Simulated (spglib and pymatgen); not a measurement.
**Zr₄CuNi structure problem**

```
CELL_PARAMETERS angstrom
     -3.29512     3.29512     2.60385
      3.29512    -3.29512     2.60385
      3.29512     3.29512    -2.60385
ATOMIC_POSITIONS crystal
  Zr 0.41119 0.91119 0.82238
  Zr 0.91119 0.08881 0.50000
  Zr 0.08881 0.58881 0.17762
  Zr 0.58881 0.41119 0.50000
  Cu 0.50000 0.50000 0.00000
  Ni 0.00000 0.00000 0.00000
```

Question: Write the same structure as an XYZ file.

Answer: 
```xyz
6
Lattice="-3.2951 3.2951 2.6038 3.2951 -3.2951 2.6038 3.2951 3.2951 -2.6038" Properties=species:S:1:pos:R:3 pbc="T T T"
Zr     4.3574     1.0623     1.3019
Zr    -1.0623     4.3574     1.3019
Zr     2.2328    -1.0623     1.3019
Zr     1.0623     2.2328     1.3019
Cu     0.0000     0.0000     2.6038
Ni     0.0000     0.0000     0.0000
```

Structure: Materials Project mp-1215371, relaxed with DFT. By spglib and pymatgen, symprec 0.01 Å.
